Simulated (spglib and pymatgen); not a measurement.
Space group Pnma (No. 62); a = 12.849 Å, b = 11.681 Å, c = 7.764 Å, α = β = γ = 90.00°

```tsv
atom	site	symmetry	x	y	z
Cs	8d	1	0.1464	0.0551	0.9026
Ge	4c	.m.	0.4361	0.2500	0.0060
Te	4c	.m.	0.2899	0.2500	0.2346
Te	8d	1	0.0658	0.0781	0.4159
Te	4c	.m.	0.1161	0.7500	0.1875
```

Question: Generate every atomic position in the conventional cell.

Answer: 28 atoms, in fractional coordinates:

| atom | x | y | z |
|---|---|---|---|
| Cs | 0.1464 | 0.0551 | 0.9026 |
| Cs | 0.1464 | 0.4449 | 0.9026 |
| Cs | 0.3536 | 0.5551 | 0.4026 |
| Cs | 0.3536 | 0.9449 | 0.4026 |
| Cs | 0.6464 | 0.0551 | 0.5974 |
| Cs | 0.6464 | 0.4449 | 0.5974 |
| Cs | 0.8536 | 0.5551 | 0.0974 |
| Cs | 0.8536 | 0.9449 | 0.0974 |
| Ge | 0.0639 | 0.7500 | 0.5060 |
| Ge | 0.4361 | 0.2500 | 0.0060 |
| Ge | 0.5639 | 0.7500 | 0.9940 |
| Ge | 0.9361 | 0.2500 | 0.4940 |
| Te | 0.2101 | 0.7500 | 0.7346 |
| Te | 0.2899 | 0.2500 | 0.2346 |
| Te | 0.7101 | 0.7500 | 0.7654 |
| Te | 0.7899 | 0.2500 | 0.2654 |
| Te | 0.0658 | 0.0781 | 0.4159 |
| Te | 0.0658 | 0.4219 | 0.4159 |
| Te | 0.4342 | 0.5781 | 0.9159 |
| Te | 0.4342 | 0.9219 | 0.9159 |
| Te | 0.5658 | 0.0781 | 0.0841 |
| Te | 0.5658 | 0.4219 | 0.0841 |
| Te | 0.9342 | 0.5781 | 0.5841 |
| Te | 0.9342 | 0.9219 | 0.5841 |
| Te | 0.1161 | 0.7500 | 0.1875 |
| Te | 0.3839 | 0.2500 | 0.6875 |
| Te | 0.6161 | 0.7500 | 0.3125 |
| Te | 0.8839 | 0.2500 | 0.8125 |

Coordinates from mp-662549 of the Materials Project (computed, not measured). Analysis: spglib and pymatgen, 0.01 Å.
